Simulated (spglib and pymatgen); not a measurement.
Space group P2₁/m (No. 11); a = 5.626 Å, b = 5.600 Å, c = 7.946 Å, α = 90.00°, β = 90.26°, γ = 90.00°

```json
[
 {"atom": "Na", "site": "2e", "symmetry": "m", "x": "0.2346", "y": "0.7500", "z": "0.4992"},
 {"atom": "La", "site": "2e", "symmetry": "m", "x": "0.2454", "y": "0.7500", "z": "0.0018"},
 {"atom": "Mg", "site": "2e", "symmetry": "m", "x": "0.2519", "y": "0.2500", "z": "0.7314"},
 {"atom": "Te", "site": "2e", "symmetry": "m", "x": "0.2556", "y": "0.2500", "z": "0.2559"},
 {"atom": "O", "site": "2e", "symmetry": "m", "x": "0.1876", "y": "0.2500", "z": "0.0065"},
 {"atom": "O", "site": "2e", "symmetry": "m", "x": "0.3352", "y": "0.2500", "z": "0.4862"},
 {"atom": "O", "site": "4f", "symmetry": "1", "x": "0.0168", "y": "0.0039", "z": "0.2676"},
 {"atom": "O", "site": "4f", "symmetry": "1", "x": "0.4959", "y": "0.0088", "z": "0.1968"}
]
```

### Question
Which reflections appear in the electron diffraction pattern down [110]?

### Answer
one of each Friedel pair, out to 0.56 1/Å (kinematic intensities, thin crystal, no double diffraction; above 0.5 % of the strongest):

```json
[
 {"hkl": "001", "g (1/Å)": "0.126", "d (Å)": "7.946", "I (%)": "31"},
 {"hkl": "1 -1 0", "g (1/Å)": "0.252", "d (Å)": "3.969", "I (%)": "0.8"},
 {"hkl": "1 -1 -1", "g (1/Å)": "0.281", "d (Å)": "3.555", "I (%)": "14"},
 {"hkl": "1 -1 1", "g (1/Å)": "0.282", "d (Å)": "3.546", "I (%)": "17"},
 {"hkl": "1 -1 -2", "g (1/Å)": "0.356", "d (Å)": "2.812", "I (%)": "66"},
 {"hkl": "1 -1 2", "g (1/Å)": "0.357", "d (Å)": "2.803", "I (%)": "64"},
 {"hkl": "003", "g (1/Å)": "0.378", "d (Å)": "2.649", "I (%)": "8.4"},
 {"hkl": "1 -1 -3", "g (1/Å)": "0.453", "d (Å)": "2.206", "I (%)": "3.4"},
 {"hkl": "1 -1 3", "g (1/Å)": "0.455", "d (Å)": "2.200", "I (%)": "3.1"},
 {"hkl": "004", "g (1/Å)": "0.503", "d (Å)": "1.987", "I (%)": "87"},
 {"hkl": "2 -2 0", "g (1/Å)": "0.504", "d (Å)": "1.984", "I (%)": "100"},
 {"hkl": "2 -2 -1", "g (1/Å)": "0.519", "d (Å)": "1.927", "I (%)": "7.7"},
 {"hkl": "2 -2 1", "g (1/Å)": "0.520", "d (Å)": "1.924", "I (%)": "4.0"},
 {"hkl": "2 -2 -2", "g (1/Å)": "0.563", "d (Å)": "1.778", "I (%)": "1.7"},
 {"hkl": "1 -1 4", "g (1/Å)": "0.564", "d (Å)": "1.774", "I (%)": "0.8"},
 {"hkl": "2 -2 2", "g (1/Å)": "0.564", "d (Å)": "1.773", "I (%)": "0.7"}
]
```

Structure: Materials Project mp-9239, relaxed with DFT. (spglib and pymatgen; tolerance 0.01 Å.)
